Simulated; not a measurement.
Species: Ge₂H₅, charge 0, doublet. Ge2H5 (SMILES [GeH2][GeH3], doublet).
B3LYP-D3(BJ)/def2-TZVP minimum from the program:
```xyz
7

Ge    -1.2399     0.0965    -0.0217
Ge     1.1908    -0.1205    -0.0047
H     -1.7119     1.4953    -0.4882
H     -1.8758    -0.1963     1.3592
H      1.5736    -1.5474     0.4233
H      1.8481     0.8796     0.9694
H      1.7371     0.1393    -1.4188
```
Charge 0, spin multiplicity 2.

Atomisation energy term by term, kcal/mol (programs: the program). UHF or UKS for unpaired electrons; spin-orbit terms are left out. Cores are frozen in correlated methods (noble-gas shells, and filled d and f shells in the p block). No relativity. CBS(X,Y): correlation extrapolated as X^-3, Hartree-Fock from the larger set. A bracket is a step between two methods taken in the basis named. Where a partner has so few electrons that a lower coupled-cluster level is exact, that level stands in.

```json
[
 {"term": "Hartree-Fock", "basis": "cc-pVQZ", "kcal/mol": "296.20"},
 {"term": "CCSD correlation", "basis": "CBS(cc-pVTZ,cc-pVQZ)", "kcal/mol": "97.77"},
 {"term": "(T)", "basis": "CBS(cc-pVTZ,cc-pVQZ)", "kcal/mol": "3.33"},
 {"term": "CCSDT(Q) - CCSD(T)", "basis": "cc-pVTZ", "kcal/mol": "0.34"},
 {"term": "sum: De", "basis": "", "kcal/mol": "397.6"}
]
```

The step beyond CCSD(T) by other levels: CCSDT(Q) in cc-pVDZ 0.47 kcal/mol.
